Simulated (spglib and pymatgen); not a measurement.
# Sc(AlC)₃ structure problem

```
CELL_PARAMETERS angstrom
      3.36426     0.00000     0.00000
     -1.68213     2.91353     0.00000
      0.00000     0.00000    16.78559
ATOMIC_POSITIONS crystal
  Sc 0.00000 0.00000 0.50114
  Sc 0.00000 0.00000 0.00114
  Al 0.66667 0.33333 0.87179
  Al 0.33333 0.66667 0.37179
  Al 0.33333 0.66667 0.12998
  Al 0.66667 0.33333 0.62998
  Al 0.66667 0.33333 0.25668
  Al 0.33333 0.66667 0.75668
  C  0.66667 0.33333 0.75011
  C  0.33333 0.66667 0.25011
  C  0.33333 0.66667 0.91044
  C  0.66667 0.33333 0.41044
  C  0.33333 0.66667 0.58387
  C  0.66667 0.33333 0.08387
```

**Question.** Convert this structure to an XYZ file.

**Answer.** 
```xyz
14
Lattice="3.3643 0.0000 0.0000 -1.6821 2.9135 0.0000 0.0000 0.0000 16.7856" Properties=species:S:1:pos:R:3 pbc="T T T"
Sc     0.0000     0.0000     8.4119
Sc     0.0000     0.0000     0.0191
Al     1.6821     0.9712    14.6335
Al     0.0000     1.9424     6.2407
Al     0.0000     1.9424     2.1818
Al     1.6821     0.9712    10.5746
Al     1.6821     0.9712     4.3085
Al     0.0000     1.9424    12.7013
C      1.6821     0.9712    12.5910
C      0.0000     1.9424     4.1982
C      0.0000     1.9424    15.2823
C      1.6821     0.9712     6.8895
C      0.0000     1.9424     9.8006
C      1.6821     0.9712     1.4078
```

Coordinates from mp-568400 of the Materials Project (computed, not measured). By spglib and pymatgen, symprec 0.01 Å.
